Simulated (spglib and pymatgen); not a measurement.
Ho2Pt: a form to analyse

This cell was written in a non-standard basis with a shifted origin.

```cif
data_Ho8Pt4
_chemical_formula_sum 'Ho8 Pt4'
_space_group_name_H-M_alt 'P 1'
_space_group_IT_number 1
_cell_length_a 7.08069
_cell_length_b 4.73521
_cell_length_c 12.19209
_cell_angle_alpha 112.854
_cell_angle_beta 54.496
_cell_angle_gamma 90.000
loop_
_space_group_symop_operation_xyz
  'x, y, z'
loop_
_atom_site_label
_atom_site_type_symbol
_atom_site_fract_x
_atom_site_fract_y
_atom_site_fract_z
_atom_site_occupancy
Ho1 Ho 0.62460 0.12122 0.28477 1
Ho2 Ho 0.74882 0.78354 0.44709 1
Ho3 Ho 0.34474 0.53547 0.69902 1
Ho4 Ho 0.01092 0.36929 0.53284 1
Ho5 Ho 0.02868 0.36929 0.03284 1
Ho6 Ho 0.36250 0.53547 0.19902 1
Ho7 Ho 0.46228 0.78354 0.94709 1
Ho8 Ho 0.91114 0.12122 0.78477 1
Pt1 Pt 0.85330 0.79478 0.95833 1
Pt2 Pt 0.33532 0.79478 0.45833 1
Pt3 Pt 0.03810 0.10998 0.27353 1
Pt4 Pt 0.52012 0.10998 0.77353 1
```

Problem. Determine the space group and list the independent atoms.

Solution. Orthorhombic, point group mmm, Pearson symbol oP12; the primitive cell holds 12 atoms. Sites, in one of the equivalent choices of origin:

Space group Pnma (No. 62); a = 7.081 Å, b = 4.735 Å, c = 8.723 Å, α = 90.00°, β = 90.00°, γ = 90.00°

```json
[
 {"atom": "Ho", "site": "4c", "symmetry": ".m.", "x": "0.1433", "y": "0.7500", "z": "0.0812"},
 {"atom": "Ho", "site": "4c", "symmetry": ".m.", "x": "0.4911", "y": "0.2500", "z": "0.1669"},
 {"atom": "Pt", "site": "4c", "symmetry": ".m.", "x": "0.2410", "y": "0.7500", "z": "0.4076"}
]
```

Coordinates from mp-1102104 of the Materials Project (computed, not measured). Worked out with spglib and pymatgen to 0.01 Å.
